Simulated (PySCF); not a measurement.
Gas-phase reaction: SiF(OH)₃ + 2 SiH₂F + H₂ ⇌ (H₂SiO)₃ + 3 HF

Computed with PySCF and rigid-rotor harmonic-oscillator thermochemistry at 1 bar. † marks an energy on the PBE0/def2-TZVP geometry and frequencies; other levels use their own. MP2 and CCSD(T) freeze the core. Open shells (unrestricted): SiH₂F (multiplicity 2); the rest are closed-shell singlets. B3LYP is the form with VWN-RPA correlation. No R ln 2 is added for the mirror-image form of SiF(OH)₃. SiF(OH)₃, SiH₂F, (H₂SiO)₃: computed as isolated molecules; such fragments, hydroxides, amides, oligomers or adducts are transient or little studied in the gas. MP2 isn't extrapolated to the basis-set limit; its ΔH°(298 K) is -232.3 kJ in def2-SVP and -248.2 kJ in def2-TZVPP. CCSD(T) isn't extrapolated to the basis-set limit. The harmonic model lacks anharmonicity and excited electronic states, which grow with temperature; levels with a mode under 35 cm⁻¹ are left out. Internal rotation in SiF(OH)₃ is treated as a harmonic vibration of one conformer, which makes the entropy rough. Soft modes under 120 cm⁻¹ make the harmonic entropy rough for (H₂SiO)₃.

```json
[
 {"level": "B3LYP/def2-TZVP†", "ΔE electronic, kJ": "-205", "ΔH°(298 K), kJ": "-192", "ΔS°(298 K), J/K": "-85", "ΔG°(1000 K), kJ": "-104"},
 {"level": "BLYP/def2-TZVP†", "ΔE electronic, kJ": "-182", "ΔH°(298 K), kJ": "-169", "ΔS°(298 K), J/K": "-85", "ΔG°(1000 K), kJ": "-81"},
 {"level": "CCSD(T)/def2-SVP†", "ΔE electronic, kJ": "-246", "ΔH°(298 K), kJ": "-233", "ΔS°(298 K), J/K": "-85", "ΔG°(1000 K), kJ": "-145"},
 {"level": "MP2/def2-SVP†", "ΔE electronic, kJ": "-245", "ΔH°(298 K), kJ": "-232", "ΔS°(298 K), J/K": "-85", "ΔG°(1000 K), kJ": "-144"},
 {"level": "MP2/def2-TZVPP†", "ΔE electronic, kJ": "-261", "ΔH°(298 K), kJ": "-248", "ΔS°(298 K), J/K": "-85", "ΔG°(1000 K), kJ": "-160"},
 {"level": "PBE0/def2-TZVP", "ΔE electronic, kJ": "-215", "ΔH°(298 K), kJ": "-202", "ΔS°(298 K), J/K": "-85", "ΔG°(1000 K), kJ": "-114"},
 {"level": "LDA/def2-TZVP†", "ΔE electronic, kJ": "-238", "ΔH°(298 K), kJ": "-225", "ΔS°(298 K), J/K": "-85", "ΔG°(1000 K), kJ": "-137"},
 {"level": "ωB97M-V/def2-TZVP†", "ΔE electronic, kJ": "-248", "ΔH°(298 K), kJ": "-236", "ΔS°(298 K), J/K": "-85", "ΔG°(1000 K), kJ": "-147"},
 {"level": "ωB97X-V/def2-TZVP†", "ΔE electronic, kJ": "-246", "ΔH°(298 K), kJ": "-234", "ΔS°(298 K), J/K": "-85", "ΔG°(1000 K), kJ": "-145"}
]
```
ΔH° is lowest at MP2/def2-TZVPP† and highest at BLYP/def2-TZVP†. No reference value is set beside these.
